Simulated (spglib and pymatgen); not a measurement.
Here is the system:

```yaml
crystal:
  lattice:
    - [5.40801, 0.00000, 0.00000]
    - [0.00000, 3.32235, 0.00000]
    - [0.00000, 0.00000, 12.15450]
  atoms:
    - { symbol: Ta, position: [0.51515, 0.25000, 0.32987] }
    - { symbol: Ta, position: [0.48485, 0.75000, 0.67013] }
    - { symbol: Ta, position: [0.98485, 0.75000, 0.82987] }
    - { symbol: Ta, position: [0.01515, 0.25000, 0.17013] }
    - { symbol: Ni, position: [0.52294, 0.25000, 0.08598] }
    - { symbol: Ni, position: [0.47706, 0.75000, 0.91402] }
    - { symbol: Ni, position: [0.97706, 0.75000, 0.58598] }
    - { symbol: Ni, position: [0.02294, 0.25000, 0.41402] }
    - { symbol: P, position: [0.63859, 0.25000, 0.80948] }
    - { symbol: P, position: [0.36141, 0.75000, 0.19052] }
    - { symbol: P, position: [0.86141, 0.75000, 0.30948] }
    - { symbol: P, position: [0.13859, 0.25000, 0.69052] }
    - { symbol: P, position: [0.69297, 0.25000, 0.53573] }
    - { symbol: P, position: [0.30703, 0.75000, 0.46427] }
    - { symbol: P, position: [0.80703, 0.75000, 0.03573] }
    - { symbol: P, position: [0.19297, 0.25000, 0.96427] }
```

Problem. Determine the space group and list the independent atoms.

Solution. Orthorhombic, point group mmm, Pearson symbol oP16; the primitive cell holds 16 atoms. Sites, in one of the equivalent choices of origin:

Space group Pnma (No. 62); a = 5.4080 Å, b = 3.3224 Å, c = 12.1545 Å, α = 90.00°, β = 90.00°, γ = 90.00°

```tsv
atom	site	symmetry	x	y	z
Ta	4c	.m.	0.0151	0.2500	0.1701
Ni	4c	.m.	0.0229	0.2500	0.4140
P	4c	.m.	0.1386	0.2500	0.6905
P	4c	.m.	0.1930	0.2500	0.9643
```

Coordinates from mp-1188762 of the Materials Project (computed, not measured). (spglib and pymatgen; tolerance 0.01 Å.)
